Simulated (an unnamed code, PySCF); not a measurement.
Gas-phase reaction (SMILES): [CH3][Ge]([CH3])([CH3])[F] [fluoro(trimethyl)germane] → [CH2][Ge]([CH3])([CH3])[F] + H atom; the C-H bond at the site shown breaks (other sites are not compared here).

Geometries: B3LYP-D3(BJ)/def2-TZVP minima from the unnamed code, one conformer each, not searched for the lowest. Cores are frozen in the correlated levels unless marked. Open shells are spin-unrestricted. No spin-orbit coupling. Frozen are the shells of the preceding noble gas and the d and f shells that filled before the atom's block. No relativistic terms. Basis-set limits of correlation are two-point, X^-3; Hartree-Fock from the larger set. Thermal terms are rigid-rotor harmonic-oscillator values from B3LYP-D3(BJ) frequencies (unnamed code or PySCF) at 298.15 K and 1 atm. 1 Eh = 627.5095 kcal/mol. Atoms have translation alone.

```tsv
species	E, CCSD(T)/CBS(cc-pVTZ,cc-pVQZ) (unnamed code) (Eh)	E, B3LYP-D3(BJ)/def2-TZVPD (unnamed code + dftd3) (Eh)	H - E (Eh)
[CH3][Ge]([CH3])([CH3])[F]	-2294.95877	-2296.81766	0.12154
[CH2][Ge]([CH3])([CH3])[F]	-2294.28360	-2296.14294	0.10806
H atom	-0.49995	-0.50215	0.00236
```

Problem. Work out ΔE and ΔH at 298.15 K at the first level, then ΔH at the second.

Solution. 
1. ΔE = [(-2294.28360) + (-0.49995)] - [(-2294.95877)] = 0.17522 Eh = 110.0 kcal/mol at CCSD(T)/CBS(cc-pVTZ,cc-pVQZ).
2. The terms H - E add up to -0.01112 Eh, so ΔH = (0.17522 + (-0.01112))×627.5095 = 103.0 kcal/mol.
3. At B3LYP-D3(BJ)/def2-TZVPD the same steps give ΔE = 108.3 and ΔH = 101.3 kcal/mol, a shift of -1.7 from the first level.
4. These values are not checked against measurement here, since the tables used lack a sound gas-phase enthalpy of formation for at least one species.
